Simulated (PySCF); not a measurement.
Gas-phase reaction: 3 SiH4 + 3 Si = 2 c-Si3H6

Energies from PySCF, thermal terms from the rigid-rotor harmonic-oscillator model, ideal gas at 1 bar. † marks an energy on the PBE0/def2-TZVP geometry and frequencies; other levels use their own. MP2 and CCSD(T) freeze the core. 6-31G* has spherical d functions here. Open shells (unrestricted): Si (multiplicity 3); the rest are closed-shell singlets. Spin-orbit splitting is ignored; it lowers the true energy and changes the entropy of Si. B3LYP is the form with VWN-RPA correlation. c-Si3H6: computed as isolated molecules; such fragments, hydroxides, amides, oligomers or adducts are transient or little studied in the gas. MP2 isn't extrapolated to the basis-set limit. CCSD(T) isn't extrapolated to the basis-set limit.

```
level                ΔH°(298 K), kJ
-------------------  --------------
B3LYP/6-31G*                    ___
CCSD(T)/def2-SVP†              -788
CCSD(T)/def2-TZVPP†             ___
HF/6-31G*                      -501
HF/def2-TZVP†                  -529
MP2/def2-SVP†                  -822
PBE0/def2-QZVP†                -976
PBE0/def2-SVP†                  ___
r2SCAN/def2-TZVP†              -993
LDA/def2-TZVP†                  ___
ωB97X-V/def2-TZVP†             -984
```

Q: What belongs in the gaps?

A: 
- B3LYP/6-31G*, ΔH°(298 K), kJ: -843
- CCSD(T)/def2-TZVPP†, ΔH°(298 K), kJ: -875
- PBE0/def2-SVP†, ΔH°(298 K), kJ: -972
- LDA/def2-TZVP†, ΔH°(298 K), kJ: -1193
